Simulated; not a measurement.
# CrPbO4 (Crocoite): a band-gap study from LDA to G0W0 at the band limit, part 2 of 2

Aim: a best estimate of the quasiparticle gap of CrPbO4 (Crocoite), with each correction and its cost laid out.

Density functionals, hybrids, G0W0, plane waves, PAW. Known limits of the many-body steps: not at the basis limit; no spin polarisation; d states lean on the start; no spin-orbit coupling; coarse k mesh.

So far. Step 5 (HSE06+SOC): The gap stands −0.08 eV against HSE06. Step 6 (G0W0, 4×2×2 mesh, 680 empty bands, screening to 90 eV …): The gap on the mesh goes from 1.81 eV to 3.46 eV, a correction of +1.65 eV. Between the two edge states, bare exchange in place of the xc potential would open the gap by 9.49 eV, and correlation takes back 7.84 eV. The start differs from the 1.75 eV found before because this mesh misses an edge (the files differ too).

In doubt: masses and optical values from hybrid runs of this build are listed as unsure, which bears on the screening that GW takes from such a start; the elements are of a kind flagged for part-filled d or f shells, though by formal charges that shell is empty here, so the flag may not apply.

### Step 7. G0W0, 4×2×2 mesh, 1463 empty bands, screening to 150 eV, hard PAW files

Level of this step: G0W0 on LDA, plane waves, PAW.

Another rung: the empty bands reach about as high as the screening cutoff, so the two stay in balance.

Contents of input.yaml:

```yaml
crystal:
  lattice:
    - [6.79, 0.0, 0.0]
    - [0.0, 7.43, 0.0]
    - [-5.2586571924, 0.0, 6.9533725059]
  atoms:
    - { symbol: Cr, position: [0.6827455781, 0.1648256637, 0.7987421291] }
    - { symbol: Cr, position: [0.3172544219, 0.6648256637, 0.7012578709] }
    - { symbol: Cr, position: [0.3172544219, 0.8351743363, 0.2012578709] }
    - { symbol: Cr, position: [0.6827455781, 0.3351743363, 0.2987421291] }
    - { symbol: Pb, position: [0.1871410961, 0.1341125341, 0.7842370291] }
    - { symbol: Pb, position: [0.8128589039, 0.6341125341, 0.7157629709] }
    - { symbol: Pb, position: [0.8128589039, 0.8658874659, 0.2157629709] }
    - { symbol: Pb, position: [0.1871410961, 0.3658874659, 0.2842370291] }
    - { symbol: O, position: [0.6494316439, 0.0945511798, 0.9623487129] }
    - { symbol: O, position: [0.3505683561, 0.5945511798, 0.5376512871] }
    - { symbol: O, position: [0.3505683561, 0.9054488202, 0.0376512871] }
    - { symbol: O, position: [0.6494316439, 0.4054488202, 0.4623487129] }
    - { symbol: O, position: [0.8549356126, 0.3467126587, 0.8754310506] }
    - { symbol: O, position: [0.1450643874, 0.8467126587, 0.6245689494] }
    - { symbol: O, position: [0.1450643874, 0.6532873413, 0.1245689494] }
    - { symbol: O, position: [0.8549356126, 0.1532873413, 0.3754310506] }
    - { symbol: O, position: [0.1828208078, 0.5129152685, 0.7454805302] }
    - { symbol: O, position: [0.8171791922, 1.0129152685, 0.7545194698] }
    - { symbol: O, position: [0.8171791922, 0.4870847315, 0.2545194698] }
    - { symbol: O, position: [0.1828208078, -0.0129152685, 0.2454805302] }
    - { symbol: O, position: [0.4038137271, 0.2105375638, 0.6106746281] }
    - { symbol: O, position: [0.5961862729, 0.7105375638, 0.8893253719] }
    - { symbol: O, position: [0.5961862729, 0.7894624362, 0.3893253719] }
    - { symbol: O, position: [0.4038137271, 0.2894624362, 0.1106746281] }
kpoints:
  mp_grid: { grid: [4, 2, 2] }
hamiltonian:
  xc: lda
  pseudopotentials: { kind: paw, source: dft }
scf:
  occupations: { method: fixed }
gw:
  n_empty_bands: 1463
  ecut_chi: 150.0
  qp_bands: [v4, c4]
  qp_kpoints: band_edges
  screening: { model: contour_deformation }
```

The run is started by

```bash
$ dft run input.yaml --threads 16 --pin off --max-ram 82944MiB --backend cuda --events-out ev --progress --plain --runs-dir out --devices 1 --max-vram 78GiB
```

Numbers of over 12 decimals in the logs are rounded to 6 here.

The log of the run:

```text
GPUs: using 1 of 1 available (devices: 1).
[...]
Crystal: 24 atoms, lattice volume = 350.796 Å³
Basis set: ecut = 930 eV, 22609 PW (Γ)
Bands: 144, of which v1, the nominal top of the filled ones, is band 120 counted from 1 (119 counted from 0)
Symmetry: 4 space group operations
[...]
k-points: 12 of 16
[...]
5   122      8.5885   -18.6876    -5.3903   -25.4861  0.7023    10.0599     9.9968  root
     5   123      8.7045   -18.9983    -5.4668   -25.8946  0.6969    10.2022    10.1340  root
[...]
11   121      8.4722   -18.4472    -5.3993   -25.2464  0.7067     9.9311     9.8720  root
    11   122      8.4722   -18.4472    -5.3993   -25.2464  0.7067     9.9311     9.8720  root
    11   123      8.5212   -18.3751    -5.3452   -25.1117  0.7066     9.9714     9.9126  root
    11   124      8.5212   -18.3751    -5.3452   -25.1117  0.7066     9.9714     9.9126  root
[key lines of the parts left out:]
SCF converged after 14 iterations
```

Wall time 2.6 min (1 × NVIDIA GB200 (shared by 2 runs) with 16 threads of Arm Neoverse V2, shared host); peak memory 14 GiB; 6.5 min of CPU time.

Numbers from this step:

```
bands summed                                 : 1583
RPA ε∞ on this mesh (eigenvalues)            : 4.581, 4.916, 5.986
plane waves in the screening matrix          : 1459
G0W0 gap on the mesh                         : 3.450 eV
k of the valence top                         : -0.5, 0, -0.5
k of the conduction bottom                   : -0.5, 0, 0
starting gap on the mesh                     : 1.806 eV
least direct G0W0 gap on the computed points : 3.519 eV
```

Against the run with 4×2×2 mesh, 680 empty bands, screening to 90 eV, hard PAW files, the gap moves by −0.009 eV.

### Step 8. G0W0, 4×2×2 mesh, 2961 empty bands, screening to 240 eV, hard PAW files

Edit input.yaml of step 7 so:

```diff
@@ -38,4 +38,4 @@
 gw:
-  n_empty_bands: 1463
-  ecut_chi: 150.0
+  n_empty_bands: 2961
+  ecut_chi: 240.0
   qp_bands: [v4, c4]
```

The log of the run:

```text
GPUs: using 1 of 1 available (devices: 1).
[...]
Crystal: 24 atoms, lattice volume = 350.796 Å³
Basis set: ecut = 930 eV, 22609 PW (Γ)
Bands: 144, of which v1, the nominal top of the filled ones, is band 120 counted from 1 (119 counted from 0)
Symmetry: 4 space group operations
[...]
k-points: 12 of 16
[...]
SCF iter   1: F=—  HF=-82125.326860 eV  |F-HF|=—  |Δ(HF+E_count)|=         —  Δρ=7.53e-2  dr2=1.64e1  ethr=3.10e-3  ⟨swp⟩=4.0  Hψ=5093  notcnv=0  defer=200
[...]
SCF iter   6: F=—  HF=-82121.486959 eV  |F-HF|=—  |Δ(HF+E_count)|=   4.44e-3  Δρ=1.54e-3  dr2=7.93e-3  ethr=2.46e-5  ⟨swp⟩=2.0  Hψ=2238  notcnv=0  defer=264
[...]
SCF iter  12: F=—  HF=-82121.488398 eV  |F-HF|=—  |Δ(HF+E_count)|=   3.31e-8  Δρ=2.34e-5  dr2=2.05e-6  ethr=1.16e-9  ⟨swp⟩=2.0  Hψ=2561  notcnv=0  defer=192
[...]
SCF iter  14: F=-82121.488397 eV  HF=-82121.488397 eV  |F-HF|=1.69e-8  |Δ(HF+E_count)|=   7.06e-9  Δρ=3.15e-6  dr2=3.65e-8  ethr=4.17e-11  ⟨swp⟩=9.8  Hψ=5220  notcnv=0
SCF 1 converged in 14 iterations: F = -82121.488397 eV  dr2 = 3.65e-8
[...]
SCF converged after 14 iterations
[...]
4   124      8.7784   -18.6665    -5.6462   -25.4698  0.6940     9.9786     9.9354  root
     5   117      5.6770   -25.3645     4.0658   -20.6931  0.6914     5.0614     5.0715  root
     5   118      5.7241   -24.9678     3.7412   -20.6411  0.6982     5.1298     5.1387  root
     5   119      5.8729   -23.8722     2.5837   -20.7943  0.7227     5.3736     5.3787  root
     5   120      6.0021   -24.0458     2.6370   -20.9201  0.7199     5.5085     5.5134  root
     5   121      8.5479   -18.4121    -5.4423   -24.9796  0.7032     9.7087     9.6731  root
     5   122      8.5885   -18.6876    -5.6211   -25.4861  0.6980     9.8061     9.7659  root
     5   123      8.7045   -18.9983    -5.6997   -25.8946  0.6927     9.9441     9.9010  root
     5   124      8.7666   -18.7072    -5.7159   -25.5912  0.6930     9.9786     9.9346  root
     6   117      5.7025   -25.1812     3.9046   -20.6791  0.6948     5.0956     5.1051  root
     6   118      5.7025   -25.1812     3.9046   -20.6791  0.6948     5.0956     5.1051  root
     6   119      5.9133   -24.2214     2.6853   -21.0465  0.7192     5.4188     5.4238  root
     6   120      5.9133   -24.2214     2.6853   -21.0465  0.7192     5.4188     5.4238  root
     6   121      8.5991   -18.5459    -5.5543   -25.2551  0.7000     9.7927     9.7539  root
     6   122      8.5991   -18.5459    -5.5543   -25.2551  0.7000     9.7927     9.7539  root
     6   123      8.7747   -18.8181    -5.6206   -25.6149  0.6941     9.9929     9.9509  root
     6   124      8.7747   -18.8181    -5.6206   -25.6149  0.6941     9.9929     9.9509  root
     7   117      5.6504   -24.9623     3.7181   -20.6678  0.6983     5.0654     5.0740  root
     7   118      5.6504   -24.9623     3.7181   -20.6678  0.6983     5.0654     5.0740  root
     7   119      5.9002   -24.0870     2.8545   -20.7144  0.7166     5.3762     5.3821  root
     7   120      5.9002   -24.0870     2.8545   -20.7144  0.7166     5.3762     5.3821  root
     7   121      8.5788   -18.4719    -5.5943   -25.2260  0.7002     9.7779     9.7386  root
     7   122      8.5788   -18.4719    -5.5943   -25.2260  0.7002     9.7779     9.7386  root
     7   123      8.7469   -18.8518    -5.6483   -25.6760  0.6935     9.9652     9.9228  root
[...]
11   117      5.5998   -24.9457     3.6283   -20.7509  0.6996     5.0250     5.0334  root
    11   118      5.5998   -24.9457     3.6283   -20.7509  0.6996     5.0250     5.0334  root
    11   119      6.1519   -23.7283     2.4663   -20.7678  0.7269     5.6530     5.6577  root
    11   120      6.1519   -23.7283     2.4663   -20.7678  0.7269     5.6530     5.6577  root
    11   121      8.4722   -18.4472    -5.6288   -25.2464  0.7022     9.6805     9.6425  root
    11   122      8.4722   -18.4472    -5.6288   -25.2464  0.7022     9.6805     9.6425  root
    11   123      8.5212   -18.3751    -5.5745   -25.1117  0.7021     9.7211     9.6832  root
    11   124      8.5212   -18.3751    -5.5745   -25.1117  0.7021     9.7211     9.6832  root
```

Wall time 6.6 min (1 × NVIDIA GB200 (shared by 2 runs) with 16 threads); peak memory 30 GiB.

This step gave:

| Property | Result |
| --- | --- |
| bands summed | 3081 |
| RPA ε∞ on this mesh (eigenvalues) | 4.571, 4.903, 5.968 |
| plane waves in the screening matrix | 2963 |
| q-points in the mesh | 16 |
| G0W0 gap on the mesh | 3.459 eV |
| k of the valence top | -0.5, 0, -0.5 |
| k of the conduction bottom | -0.5, 0, 0 |
| starting gap on the mesh | 1.806 eV |
| Z at the valence top | 0.7299 |
| Z at the conduction bottom | 0.7142 |
| least direct G0W0 gap on the computed points | 3.526 eV |

Against the run with 4×2×2 mesh, 1463 empty bands, screening to 150 eV, hard PAW files, the gap moves by +0.009 eV.

Limits: finite bands, cutoff and mesh; no spin polarisation; d states lean on the start; no spin-orbit coupling; coarse k mesh. v1 is the top filled band, c1 the lowest empty one. Levels before and after the correction, in eV, zero at the valence-band top of each column:

```csv
,conduction bottom,valence top
Kohn-Sham,1.81,0.00
G0W0,3.46,0.00
```

```csv
,level,occupation,energy (eV)
Kohn-Sham,(-0.5 0 0) v3,2,-0.586
Kohn-Sham,(-0.5 0 0) v2,2,-0.202
Kohn-Sham,(-0.5 0 0) v1,2,-0.041
Kohn-Sham,(-0.5 0 0) c1,0,1.806
Kohn-Sham,(-0.5 0 0) c2,0,2.279
Kohn-Sham,(-0.5 0 0) c3,0,2.322
Kohn-Sham,(-0.5 0 -0.5) v3,2,-0.536
Kohn-Sham,(-0.5 0 -0.5) v2-v1,2,0.000
Kohn-Sham,(-0.5 0 -0.5) c1-c2,0,2.077
Kohn-Sham,(-0.5 0 -0.5) c3,0,2.393
G0W0,(-0.5 0 0) v3,2,-0.649
G0W0,(-0.5 0 0) v2,2,-0.285
G0W0,(-0.5 0 0) v1,2,-0.067
G0W0,(-0.5 0 0) c1,0,3.459
G0W0,(-0.5 0 0) c2,0,3.938
G0W0,(-0.5 0 0) c3,0,4.010
G0W0,(-0.5 0 -0.5) v3,2,-0.653
G0W0,(-0.5 0 -0.5) v2-v1,2,0.000
G0W0,(-0.5 0 -0.5) c1-c2,0,3.724
G0W0,(-0.5 0 -0.5) c3,0,4.045
```

The parts of the quasiparticle energy at the two band edges (eV; QP = start + Σx + Σc − Vxc):

```csv
run,edge,start,Σx,Σc,Vxc,Z,QP
800 bands,valence top,6.26,-23.75,2.84,-20.94,0.74,6.28
800 bands,conduction bottom,8.07,-17.99,-5.00,-24.67,0.72,9.74
1583 bands,valence top,6.26,-23.75,2.56,-20.94,0.73,6.01
1583 bands,conduction bottom,8.07,-17.99,-5.28,-24.67,0.72,9.46
3081 bands,valence top,6.26,-23.75,2.33,-20.94,0.73,5.78
3081 bands,conduction bottom,8.07,-17.99,-5.51,-24.67,0.71,9.24
```

### Step 9. G0W0@LDA, 4×4×4 mesh, 680 empty bands, screening to 90 eV, hard PAW files

A second mesh at equal bands and cutoff isolates the sampling error. Bands and cutoff differ from the step before, so it is read against an earlier run that matches them.

Edit input.yaml of step 8 so:

```diff
@@ -31,3 +31,3 @@
 kpoints:
-  mp_grid: { grid: [4, 2, 2] }
+  mp_grid: { grid: [4, 4, 4] }
 hamiltonian:
@@ -38,4 +38,4 @@
 gw:
-  n_empty_bands: 2961
-  ecut_chi: 240.0
+  n_empty_bands: 680
+  ecut_chi: 90.0
   qp_bands: [v4, c4]
```

The log of the run:

```text
GPUs: using 1 of 1 available (devices: 1).
[...]
Crystal: 24 atoms, lattice volume = 350.796 Å³
Basis set: ecut = 930 eV, 22609 PW (Γ)
Bands: 144, of which v1, the nominal top of the filled ones, is band 120 counted from 1 (119 counted from 0)
Symmetry: 4 space group operations
[...]
k-points: 30 of 64
[...]
28   123      8.6094   -18.4215    -5.1243   -25.2305  0.7101    10.3991    10.2941  root ?
    28   124      8.6094   -18.4215    -5.1243   -25.2305  0.7101    10.3991    10.2941  root ?
[...]
29   121      8.4721   -18.4617    -5.0951   -25.2462  0.7124    10.2613    10.1616  root
    29   122      8.4721   -18.4617    -5.0951   -25.2462  0.7124    10.2613    10.1616  root
    29   123      8.5211   -18.3859    -5.0450   -25.1116  0.7123    10.3014    10.2019  root
    29   124      8.5211   -18.3859    -5.0450   -25.1116  0.7123    10.3014    10.2019  root
[key lines of the parts left out:]
SCF converged after 14 iterations
```

The job ended after 7.8 min (1 × NVIDIA GB200 (shared by 2 runs) with 16 threads; peak memory 15 GiB; 18 min of CPU time).

This step gave:

```
bands summed                                 : 800
RPA ε∞ on this mesh (eigenvalues)            : 4.606, 4.961, 6.014
plane waves in the screening matrix          : 685
G0W0 gap on the mesh                         : 3.422 eV
k of the valence top                         : -0.5, 0, 0.25
k of the conduction bottom                   : -0.5, 0, 0
starting gap on the mesh                     : 1.752 eV
least direct G0W0 gap on the computed points : 3.505 eV
```

Against the run with 4×2×2 mesh, 680 empty bands, screening to 90 eV, hard PAW files, the gap moves by −0.04 eV, while the start moved by −0.05 eV. A band edge is found at another k point on this mesh.

### Step 10. G0W0@HSE06, 4×2×2 mesh, 1463 empty bands, screening to 150 eV, hard PAW files

The same correction from a different start measures what one shot leaves open. Bands and cutoff differ from the step before, so it is read against an earlier run that matches them.

This step: G0W0 on HSE06, plane waves, PAW.

Edit input.yaml of step 9 so:

```diff
@@ -31,5 +31,5 @@
 kpoints:
-  mp_grid: { grid: [4, 4, 4] }
+  mp_grid: { grid: [4, 2, 2] }
 hamiltonian:
-  xc: lda
+  xc: hse06
   pseudopotentials: { kind: paw, source: dft }
@@ -38,4 +38,4 @@
 gw:
-  n_empty_bands: 680
-  ecut_chi: 90.0
+  n_empty_bands: 1463
+  ecut_chi: 150.0
   qp_bands: [v4, c4]
```

The log of the run:

```text
GPUs: using 1 of 1 available (devices: 1).
[...]
Crystal: 24 atoms, lattice volume = 350.796 Å³
Basis set: ecut = 930 eV, 22609 PW (Γ)
Bands: 144, of which v1, the nominal top of the filled ones, is band 120 counted from 1 (119 counted from 0)
Symmetry: 4 space group operations
[...]
k-points: 12 of 16
[...]
5   121      9.2761   -17.8706    -4.9646   -23.6135  0.7506    10.0633    10.0544  root
     5   122      9.3303   -18.1625    -5.0915   -24.0706  0.7460    10.1570    10.1469  root
     5   123      9.4540   -18.4970    -5.1539   -24.4938  0.7412    10.3080    10.2968  root
[...]
11   121      9.2113   -17.9266    -5.0879   -23.8053  0.7494    10.0113    10.0021  root
    11   122      9.2113   -17.9266    -5.0879   -23.8053  0.7494    10.0113    10.0021  root
    11   123      9.2632   -17.8739    -5.0429   -23.7135  0.7494    10.0693    10.0599  root
    11   124      9.2632   -17.8739    -5.0429   -23.7135  0.7494    10.0693    10.0599  root
```

Elapsed: 9.9 min, on 1 × NVIDIA GB200 (shared by 2 runs) with 16 threads; peak memory 16 GiB; 32 min of CPU time.

Numbers from this step:

* bands summed: 1583
* RPA ε∞ on this mesh (eigenvalues): 3.624, 3.837, 4.445
* plane waves in the screening matrix: 1459
* G0W0 gap on the mesh: 3.690 eV
* k of the valence top: -0.5, 0, -0.5
* k of the conduction bottom: -0.5, 0, 0
* starting gap on the mesh: 2.831 eV
* least direct G0W0 gap on the computed points: 3.748 eV

Against the run with 4×2×2 mesh, 1463 empty bands, screening to 150 eV, hard PAW files on LDA, the gap moves by +0.24 eV, while the start moved by +1.03 eV.

### Step 11. The ladder

Times are wall times on 1 × NVIDIA GB200 (shared by 2 runs) with 16 threads of Arm Neoverse V2, shared host, good to a factor of about two. G0W0 rows are gaps on the mesh, lowered by the amount that the mesh misses the start's edges, a rough step that assumes the same correction there.

```csv
level,gap (eV),least direct gap (eV),time
LDA,1.75,1.83,6.3 s
LDA+SOC,1.68,1.76,4.7 s
HSE06,2.76,2.84,28 s
HSE06+SOC,2.68,2.76,1.8 min
"G0W0@LDA (680 empty bands, hard PAW)",3.40,-,66 s
"G0W0@LDA (1463 empty bands, hard PAW)",3.39,-,2.6 min
"G0W0@LDA (2961 empty bands, hard PAW)",3.40,-,6.6 min
"G0W0@LDA (680 empty bands, 4×4×4, hard PAW)",3.42,-,7.8 min
"G0W0@HSE06 (1463 empty bands, hard PAW)",3.62,-,9.9 min
```

### Step 12. Adding up the best estimate

```csv
term,eV,running total (eV)
"G0W0 on the mesh, top rung",3.459,3.459
to the limit (rungs level),+0.000,3.459
"band edges off the mesh (read on other files, so rough)",−0.055,3.404
"spin-orbit change, from LDA",−0.073,3.331
```

Changes that are not added in, each against a run with equal bands and cutoff:

```csv
change,eV
start HSE06,+0.24
```

### Step 13. What came out

```json
{"LDA gap": "1.75 eV, indirect", "HSE06": "2.76 eV", "G0W0, top rung on the mesh": "3.46 eV", "best estimate, G0W0@LDA with spin-orbit change": "3.33 eV", "GW settings of the top rung": "4×2×2 mesh, 2961 empty bands, screening to 240 eV, hard PAW files", "known limits": "one-shot GW, static lattice; no spin polarisation; d states lean on the start; coarse k mesh"}
```

What this shows: The best estimate for G0W0@LDA is 3.33 eV, indirect by LDA+SOC, against 1.68 eV at the start (both with spin-orbit coupling). The rungs lie within 0.01 eV of each other (3.460, 3.450 and 3.459 eV), no line can be drawn, and the top one is taken as the limit, which leaves about that much open. The term for edges off the mesh assumes that the correction there equals that on the mesh, which is rough. Of the changes left open the largest, +0.24 eV, comes from starting at HSE06. Among the functionals HSE06 comes nearest: −0.65 eV from the estimate without its spin-orbit term (3.40 eV). All runs took 30 min, 92 % of it in G0W0. Against experiment, by the best estimate: the direct gap of 3.45 eV lies +1.15 eV from the measured 2.3 eV (direct, 2014). An exciton line or allowed optical edge lies below the quasiparticle gap by the binding energy; a forbidden edge can push the onset above it. The calculation has static nuclei and no excitons; a measured gap holds zero-point and thermal motion, which mostly lowers it. A miss this large is more than these effects usually give: tightly bound excitons can cover part of it, absorption edges can read low, one-shot GW can overshoot, and the runs shown don't tell these apart. Since the estimate itself misses experiment by 1.15 eV, nearness to it is no verdict on a functional. The 4×2×2 mesh is coarse for this cell (its supercell is 15 Å along the shortest edge). The RPA ε∞ on it, from the LDA start, is 4.57, 4.90 and 5.97; such meshes misread the long-range screening, most where the gap is narrow. The runs have no spin polarisation. For a closed low-spin shell that is the natural state; where a d or f shell is open it is a constraint, and the gap is then not the crystal's own. With d states at the gap, one-shot GW leans hard on its start.

[Paths, hosts, dates, memory and timing lines, banners, echoed tables and standing remarks are left out of the program output.]

[Logs are printed without paths, hosts, clocks, repeated set-up lines and the standing remarks that a program may print on its own settings, such as how far it seeks lower states.]

[Runs of the session that timed out or met a known fault of the program may be left out.]

[Cells called generated may have been cut or substituted from an entry of the Crystallography Open Database or the Materials Project.]

[Hosts, paths, dates, database ids (printed as entryN), source tags and the programs' standing remarks are cut or masked in the printed files.]
